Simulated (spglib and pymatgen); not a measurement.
Ba2CdSe3 structure problem

```cif
data_Ba8Cd4Se12
_chemical_formula_sum 'Ba8 Cd4 Se12'
_space_group_name_H-M_alt 'P 1'
_space_group_IT_number 1
_cell_length_a 9.35853
_cell_length_b 4.53869
_cell_length_c 18.12635
_cell_angle_alpha 90.000
_cell_angle_beta 90.000
_cell_angle_gamma 90.000
loop_
_space_group_symop_operation_xyz
  'x, y, z'
loop_
_atom_site_label
_atom_site_type_symbol
_atom_site_fract_x
_atom_site_fract_y
_atom_site_fract_z
_atom_site_occupancy
Ba1 Ba 0.26037 0.25000 0.45983 1
Ba2 Ba 0.73963 0.75000 0.54017 1
Ba3 Ba 0.23963 0.75000 0.95983 1
Ba4 Ba 0.76037 0.25000 0.04017 1
Ba5 Ba 0.92192 0.25000 0.78490 1
Ba6 Ba 0.07808 0.75000 0.21510 1
Ba7 Ba 0.57808 0.75000 0.28490 1
Ba8 Ba 0.42192 0.25000 0.71510 1
Cd1 Cd 0.62433 0.75000 0.86691 1
Cd2 Cd 0.37567 0.25000 0.13309 1
Cd3 Cd 0.87567 0.25000 0.36691 1
Cd4 Cd 0.12433 0.75000 0.63309 1
Se1 Se 0.48643 0.25000 0.90384 1
Se2 Se 0.51357 0.75000 0.09616 1
Se3 Se 0.01357 0.75000 0.40384 1
Se4 Se 0.98643 0.25000 0.59616 1
Se5 Se 0.61864 0.25000 0.42762 1
Se6 Se 0.38136 0.75000 0.57238 1
Se7 Se 0.88136 0.75000 0.92762 1
Se8 Se 0.11864 0.25000 0.07238 1
Se9 Se 0.68563 0.75000 0.72357 1
Se10 Se 0.31437 0.25000 0.27643 1
Se11 Se 0.81437 0.25000 0.22357 1
Se12 Se 0.18563 0.75000 0.77643 1
```

Problem. Determine the space group and list the independent atoms.

Solution. Orthorhombic, point group mmm, Pearson symbol oP24; the primitive cell holds 24 atoms. Sites, in one of the equivalent choices of origin:

Space group Pnma (No. 62); a = 9.359 Å, b = 4.539 Å, c = 18.126 Å, α = β = γ = 90.00°

| atom | site | symmetry | x | y | z |
|---|---|---|---|---|---|
| Ba | 4c | .m. | 0.2604 | 0.2500 | 0.4598 |
| Ba | 4c | .m. | 0.0781 | 0.7500 | 0.2151 |
| Cd | 4c | .m. | 0.3757 | 0.2500 | 0.1331 |
| Se | 4c | .m. | 0.0136 | 0.7500 | 0.4038 |
| Se | 4c | .m. | 0.1186 | 0.2500 | 0.0724 |
| Se | 4c | .m. | 0.3144 | 0.2500 | 0.2764 |

Coordinates from mp-16870 of the Materials Project (computed, not measured). By spglib and pymatgen, symprec 0.01 Å.
